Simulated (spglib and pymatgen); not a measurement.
Space group Pnma (No. 62); a = 10.286 Å, b = 11.764 Å, c = 14.412 Å, α = 90.00°, β = 90.00°, γ = 90.00°

```csv
atom,site,symmetry,x,y,z
Cs,8d,1,0.4472,0.0119,0.1759
Cs,4c,.m.,0.0925,0.2500,0.9509
Cu,4c,.m.,0.2392,0.2500,0.3738
Cu,4c,.m.,0.2136,0.2500,0.5437
I,4c,.m.,0.1605,0.2500,0.2090
I,4c,.m.,0.0342,0.7500,0.4872
I,4c,.m.,0.2043,0.7500,0.2118
I,8d,1,0.3076,0.0623,0.4496
```

Q: Compute the powder pattern for neutron radiation (λ = 1.5401 Å).

A: Simulated powder pattern, neutron, λ = 1.5401 Å (kinematic, ideal powder, no thermal factors, coherent scattering alone; the 30 strongest lines at most, above 1 %, up to 2θ = 90°):

| 2θ (°) | d (Å) | I/Imax (%) | hkl |
|---|---|---|---|
| 12.96 | 6.821 | 100 | (111) |
| 15.05 | 5.882 | 43 | (020) |
| 22.94 | 3.872 | 32 | (220) |
| 23.77 | 3.739 | 36 | (221) |
| 25.34 | 3.511 | 21 | (203) |
| 25.43 | 3.499 | 55 | (123) |
| 26.10 | 3.411 | 45 | (222) |
| 26.18 | 3.400 | 25 | (104) |
| 27.77 | 3.209 | 76 | (311) |
| 28.59 | 3.118 | 21 | (230) |
| 30.36 | 2.941 | 71 | (040) |
| 35.29 | 2.541 | 22 | (331) |
| 38.73 | 2.322 | 35 | (035) |
| 39.75 | 2.265 | 22 | (151) |
| 41.50 | 2.174 | 52 | (126) |
| 42.67 | 2.117 | 22 | (235) |
| 47.17 | 1.924 | 27 | (521) |
| 47.22 | 1.923 | 39 | (351) |
| 47.33 | 1.919 | 19 | (441) |
| 48.50 | 1.875 | 20 | (522) |
| 48.75 | 1.866 | 47 | (326) |
| 49.71 | 1.832 | 20 | (260) |
| 49.75 | 1.831 | 27 | (146) |
| 49.98 | 1.823 | 22 | (037) |
| 56.19 | 1.635 | 28 | (346)+(621) |
| 65.53 | 1.423 | 19 | (554) |
| 66.27 | 1.409 | 19 | (329) |
| 76.42 | 1.245 | 28 | (186) |
| 79.48 | 1.205 | 19 | (832)+(814) |
| 81.65 | 1.178 | 33 | (386)+(754) |

Structure: Materials Project mp-23481, relaxed with DFT. By spglib and pymatgen, symprec 0.01 Å.
